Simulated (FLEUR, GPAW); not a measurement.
A GPAW input for a self-consistent single point of InSb (Cmc2_1, 4 atoms in the cell) (DFT LDA (Perdew-Wang 92), plane waves, GPAW PAW datasets LDA (gpaw-data 1.0.1)):

```python
from ase import Atoms
from ase.units import GPa
from gpaw import GPAW, PW

atoms = Atoms(['In', 'In', 'Sb', 'Sb'],
              cell=[[2.312545, -4.002625, 0.000000],
                    [2.312545, 4.002625, 0.000000],
                    [0.000000, 0.000000, 7.616300]],
              positions=[[2.312545, 1.345843, 3.717897],
                         [2.312545, -1.345843, 7.526047],
                         [2.312545, 1.324869, 6.564108],
                         [2.312545, -1.324869, 2.755958]],
              pbc=True)

calc = GPAW(mode=PW(600),
            xc='LDA',
            kpts={'size': (6, 6, 3), 'gamma': True},
            occupations={'name': 'methfessel-paxton', 'width': 0.2, 'order': 0},
            nbands=-10,
            symmetry={'symmorphic': False, 'tolerance': 0.0005},
            maxiter=120,
            txt='-')

atoms.calc = calc

energy = atoms.get_potential_energy()
print('Energy (eV):', round(energy, 6))
forces = atoms.get_forces()
print('Forces (eV/Ang):')
print(forces.round(5))
stress = atoms.get_stress()
print('Stress (GPa, Voigt):', (stress / GPa).round(4))
```

**Question.** Give the FLEUR input for the same structure, mesh, smearing and functional.

**Answer.** This is the input that was run; spellings and numerical settings could be chosen otherwise.

Input of the input generator:

```
scf InSb
&input film=f /
4.3700767009 -7.5638650296 0.0000000000
4.3700767009 7.5638650296 0.0000000000
0.0000000000 0.0000000000 14.3927210830
1.0
1.0 1.0 1.0

4
49 0.3318800000 0.6681200000 0.4881500000
49 0.6681200000 0.3318800000 0.9881500000
51 0.3345000000 0.6655000000 0.8618500000
51 0.6655000000 0.3345000000 0.3618500000

&comp jspins=1 /
&exco xctyp='pz' /
&kpt div1=6 div2=6 div3=3 gamma=t /
&end /
```

```xml
<?xml version="1.0" encoding="UTF-8" standalone="no"?>
<fleurInput fleurInputVersion="0.39">
   <comment>
      scf InSb                                                                                            
   </comment>
   <calculationSetup>
      <cutoffs Kmax="4.0" Gmax="16.0" GmaxXC="16.0" numbands="0"/>
      <scfLoop itmax="100" minDistance="0.00001" maxIterBroyd="99" imix="Anderson" alpha="0.05" precondParam="0.0" spinf="2.0"/>
      <coreElectrons ctail="T" frcor="F" kcrel="0" coretail_lmax="0"/>
      <xcFunctional name="pz" relativisticCorrections="F"/>
      <magnetism jspins="1"/>
      <soc l_soc="F" theta="0.0" phi="0.0" spav="F"/>
      <expertModes spex="0" secvar="F"/>
      <geometryOptimization l_f="T" forcealpha="1.0" forcemix="BFGS" epsdisp="0.00001" epsforce="0.00001"/>
      <ldaU l_linMix="F" mixParam="0.05" spinf="1.0"/>
   </calculationSetup>
   <cell>
      <bzIntegration valenceElectrons="56.0" mode="gauss" fermiSmearingEnergy="0.00734986">
         <kPointListSelection listName="default-1"/>
         <!-- k-points included here -->
         <xi:include xmlns:xi="http://www.w3.org/2001/XInclude" href="kpts.xml"> </xi:include>
      </bzIntegration>
      <!-- symmetry operations included here -->
      <xi:include xmlns:xi="http://www.w3.org/2001/XInclude" href="sym.xml"> </xi:include>
      <bulkLattice scale="1.0">
         <bravaisMatrix>
            <row-1>    4.3700767009000003    -7.5638650295999996     0.0000000000000000</row-1>
            <row-2>    4.3700767009000003     7.5638650295999996     0.0000000000000000</row-2>
            <row-3>    0.0000000000000000     0.0000000000000000    14.3927210829999996</row-3>
         </bravaisMatrix>
      </bulkLattice>
   </cell>
   <atomSpecies>
      <species name="Indium (In)" element="In" atomicNumber="49">
         <mtSphere radius="2.45" gridPoints="863" logIncrement="0.015"/>
         <atomicCutoffs lmax="10" lnonsphr="8"/>
         <electronConfig flipSpins="F">
            <coreConfig>(1s1/2) (2s1/2) (2p1/2) (2p3/2) (3s1/2) (3p1/2) (3p3/2) (4s1/2) (3d3/2) (3d5/2) (4p1/2) (4p3/2)</coreConfig>
            <valenceConfig>(5s1/2) (4d3/2) (4d5/2) (5p1/2) (5p3/2)</valenceConfig>
            <stateOccupation state="(5p1/2)" spinUp="0.1666666666667" spinDown="0.1666666666667"/>
            <stateOccupation state="(5p3/2)" spinUp="0.3333333333333" spinDown="0.3333333333333"/>
         </electronConfig>
         <energyParameters s="5" p="5" d="5" f="4"/>
         <lo type="SCLO" l="2" n="4" eDeriv="0"/>
      </species>
      <species name="Antimony (Sb)" element="Sb" atomicNumber="51">
         <mtSphere radius="2.45" gridPoints="863" logIncrement="0.015"/>
         <atomicCutoffs lmax="10" lnonsphr="8"/>
         <electronConfig flipSpins="F">
            <coreConfig>(1s1/2) (2s1/2) (2p1/2) (2p3/2) (3s1/2) (3p1/2) (3p3/2) (4s1/2) (3d3/2) (3d5/2) (4p1/2) (4p3/2)</coreConfig>
            <valenceConfig>(5s1/2) (4d3/2) (4d5/2) (5p1/2) (5p3/2)</valenceConfig>
            <stateOccupation state="(5p1/2)" spinUp="0.5" spinDown="0.5"/>
            <stateOccupation state="(5p3/2)" spinUp="1.0" spinDown="1.0"/>
         </electronConfig>
         <energyParameters s="5" p="5" d="5" f="4"/>
         <lo type="SCLO" l="2" n="4" eDeriv="0"/>
      </species>
   </atomSpecies>
   <atomGroups>
      <atomGroup species="Indium (In)">
         <relPos label="                   1">.3318800000 -.3318800000 .4881500000</relPos>
         <relPos label="                   2">-.3318800000 .3318800000 -.0118500000</relPos>
         <force calculate="T" relaxXYZ="TTT"/>
      </atomGroup>
      <atomGroup species="Antimony (Sb)">
         <relPos label="                   3">.3345000000 -.3345000000 -.1381500000</relPos>
         <relPos label="                   4">-.3345000000 .3345000000 .3618500000</relPos>
         <force calculate="T" relaxXYZ="TTT"/>
      </atomGroup>
   </atomGroups>
   <output dos="F" band="F" slice="F">
      <checks vchk="F" cdinf="F"/>
      <bandDOS minEnergy="-.5*Htr" maxEnergy="0.5*Htr" sigma="0.015" storeEVData="T"/>
      <vacuumDOS vacdos="F" integ="F" star="F" nstars="0" locx1="0.0" locy1="0.0" locx2="0.0" locy2="0.0" nstm="0" tworkf="0.0"/>
      <unfoldingBand unfoldBand="F" supercellX="1" supercellY="1" supercellZ="1"/>
      <plotting iplot="0" polar="F">
         <plot TwoD="T" vec1="  1.0  0.0  0.0" vec2="  0.0  1.0  0.0" vec3="  0.0  0.0  1.0" zero="  0.0  0.0  0.0" file="plot"/>
      </plotting>
      <chargeDensitySlicing numkpt="0" minEigenval="0.0" maxEigenval="0.0" nnne="0" pallst="F"/>
      <specialOutput eonly="F"/>
      <magneticCircularDichroism mcd="F" energyLo="-10.0" energyUp="0.0"/>
   </output>
  <!-- We include the file relax.xml here to enable relaxations (see documentation) -->
  <xi:include xmlns:xi="http://www.w3.org/2001/XInclude" href="relax.xml"> <xi:fallback/> </xi:include>
</fleurInput>
```

Basis, cutoffs, solver keys and any potentials are the target program's own. This input uses DFT, LDA (Perdew-Zunger), all-electron FLAPW (FLEUR), scalar-relativistic valence. LDA parametrisations can differ slightly between programs. Both were run: largest force 0.018 eV/Å in GPAW and 0.014 in FLEUR.

On GPAW: the starting cell comes from a database of computed structures (which also holds hypothetical and non-ambient phases and stackings), without a prior relaxation at this level. Spin-orbit coupling is off. The run gives no clean gap (levels at the Fermi energy touch, overlap or are partly filled at this smearing), which alone does not show that the compound is a metal.

On FLEUR: the starting cell comes from a database of computed structures (which also holds hypothetical and non-ambient phases and stackings), without a prior relaxation at this level. Spin-orbit coupling is off. Values depend on the basis (sphere radii, cutoffs, local orbitals), which need not be converged. No gap is read from this output.
